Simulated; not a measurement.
Worked example: self-consistent single point of MgB2 (P1, 3 atoms in the cell) in the unnamed code.

Computed with PBE (plane waves, PAW; the unnamed code).

The change in words: atoms moved at random. Reference geometry:
```
MgB2
1.0
    1.54500    -2.67602     0.00000
    1.54500     2.67602     0.00000
    0.00000     0.00000     3.52000
Mg B
1 2
Direct
  0.00000   0.00000   0.00000
  0.33333   0.66667   0.50000
  0.66667   0.33333   0.50000
```

Reference input (self-consistent single point, DFT, PBE, plane waves, default PAW files): kpoints.mp_grid.grid = 12 12 9; hamiltonian.xc = pbe; hamiltonian.pseudopotentials = {kind: paw} (the program's default PAW files); scf.occupations.method = fermi_dirac; scf.occupations.width = 0.05 eV. This run's input differs from it in these lines:

Input for the unnamed code:
```diff
@@ -3,9 +3,9 @@
   lattice:
-    - [1.54500000, -2.67601850, 0.00000000]
-    - [1.54500000, 2.67601850, 0.00000000]
+    - [1.54500000, -2.67601800, 0.00000000]
+    - [1.54500000, 2.67601800, 0.00000000]
     - [0.00000000, 0.00000000, 3.52000000]
   atoms:
-    - { symbol: Mg, position: [0.00000000, 0.00000000, 0.00000000] }
-    - { symbol: B, position: [0.33333333, 0.66666667, 0.50000000] }
-    - { symbol: B, position: [0.66666667, 0.33333333, 0.50000000] }
+    - { symbol: Mg, position: [0.00549800, 0.00409300, 0.00086200] }
+    - { symbol: B, position: [0.32328200, 0.65247700, 0.49616300] }
+    - { symbol: B, position: [0.67122100, 0.34343000, 0.50297500] }
 kpoints:
```

Output, abridged:

```
SCF iter   1: F=—  HF=-2236.009806 eV  |F-HF|=—  |Δ(HF+E_count)|=         —  Δρ=2.35e-3  dr2=1.08e-3  ethr=1.77e-3  ⟨swp⟩=5.3  Hψ=41907  notcnv=0
all-band conjugate gradients solve this SCF's bands
preconditioner: auto → none
SCF iter   2: F=—  HF=-2236.010426 eV  |F-HF|=—  |Δ(HF+E_count)|=   6.20e-4  Δρ=1.38e-3  dr2=3.82e-4  ethr=6.72e-6  ⟨swp⟩=2.1  Hψ=16474  notcnv=0
SCF iter   3: F=—  HF=-2236.010404 eV  |F-HF|=—  |Δ(HF+E_count)|=   2.27e-5  Δρ=3.91e-4  dr2=1.73e-5  ethr=2.38e-6  ⟨swp⟩=2.1  Hψ=11904  notcnv=0
SCF iter   4: F=—  HF=-2236.010410 eV  |F-HF|=—  |Δ(HF+E_count)|=   6.47e-6  Δρ=1.21e-4  dr2=1.47e-6  ethr=1.08e-7  ⟨swp⟩=2.0  Hψ=11016  notcnv=0
iter 5 did not close the SCF: its close was put off for the readings that it lacked (scf_convergence_deferred on its scf_iter line)
SCF iter   5: F=-2236.010409 eV  HF=-2236.010409 eV  |F-HF|=5.45e-8  |Δ(HF+E_count)|=   9.97e-7  Δρ=1.59e-5  dr2=3.02e-8  ethr=9.20e-9  ⟨swp⟩=2.1  Hψ=12518  notcnv=0
SCF iter   6: F=-2236.010409 eV  HF=-2236.010409 eV  |F-HF|=1.99e-8  |Δ(HF+E_count)|=   1.95e-8  Δρ=8.93e-6  dr2=1.61e-8  ethr=1.89e-10  ⟨swp⟩=2.1  Hψ=26302  notcnv=0
SCF 1 converged in 6 iterations: F = -2236.010409 eV  dr2 = 1.61e-8
Free energy (F): -2236.010409 eV
Internal energy: -2236.005431 eV  (E = F + TS)
E sigma→0 (E₀):  -2236.007920 eV
Entropy (-TS):   -0.004978 eV (-1.659 meV/atom)
Fermi energy:    9.164317 eV
--- Forces (eV/Å), atoms counted from 1 ---
  atom   1  Mg    -0.10293986     0.01992462    -0.03005201
  atom   2  B      0.37349087     0.09280891     0.23867657
  atom   3  B     -0.27054532    -0.11273032    -0.20866478
--- Stress (GPa, compression-positive) ---
       -1.504920      -0.401974       0.058224
       -0.401974      -1.521786       0.023615
        0.058224       0.023615      -0.340352
  P = ⅓ Tr σ = -1.1224 GPa (-11.224 kbar)
  The stress holds the Pulay correction. Without it, at fixed plane waves, as pw.x and ABINIT print it: P = -1.3012 GPa
```

The run converged in 6 iterations. Against the reference run the free energy rises by 5.3 meV/atom, the pressure goes from -1.49 to -1.12 GPa and the largest force goes from 0.000 to 0.453 eV/Å. The full log also holds: “iter 5 did not close the SCF: its close was put off for the readings that it lacked (scf_convergence_deferred on its scf_iter line)”.

The starting cell has typed, rounded lattice constants, without a prior relaxation at this level. For this run, on top of that: atoms moved at random. The unnamed code's pressure includes its estimate of the finite-basis (Pulay) stress.
